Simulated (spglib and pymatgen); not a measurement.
The cell below is in an arbitrary setting: basis, origin, orientation and order of atoms are not standard.

```
CELL_PARAMETERS angstrom
     -4.14021     4.14021     4.15249
      0.00000    -4.14021     0.00000
      4.14021     4.14021     4.15249
ATOMIC_POSITIONS crystal
  Ce 0.34463 0.44959 0.09876
  Ce 0.84463 0.44959 0.59876
  Pd 0.59463 0.44959 0.34876
  Pd 0.09463 0.44959 0.84876
  Pd 0.34463 0.94959 0.59876
  Pd 0.84463 0.94959 0.09876
  Pt 0.59463 0.94959 0.84876
  Pt 0.09463 0.94959 0.34876
```

Task: Find the space group, the conventional cell and the occupied Wyckoff positions.

Result: Tetragonal, point group 4/mmm, Pearson symbol tP4; the primitive cell holds 4 atoms. Sites, in one of the equivalent choices of origin:

Space group P4/mmm (No. 123); a = b = 4.1402 Å, c = 4.1525 Å, α = β = γ = 90.00°

| atom | site | symmetry | x | y | z |
|---|---|---|---|---|---|
| Ce | 1a | 4/mmm | 0.0000 | 0.0000 | 0.0000 |
| Pd | 2e | mmm. | 0.0000 | 0.5000 | 0.5000 |
| Pt | 1c | 4/mmm | 0.5000 | 0.5000 | 0.0000 |

The structure is the DFT-relaxed one (GGA, GGA+U or r2SCAN) of Materials Project entry mp-1226474. (spglib and pymatgen; tolerance 0.01 Å.)
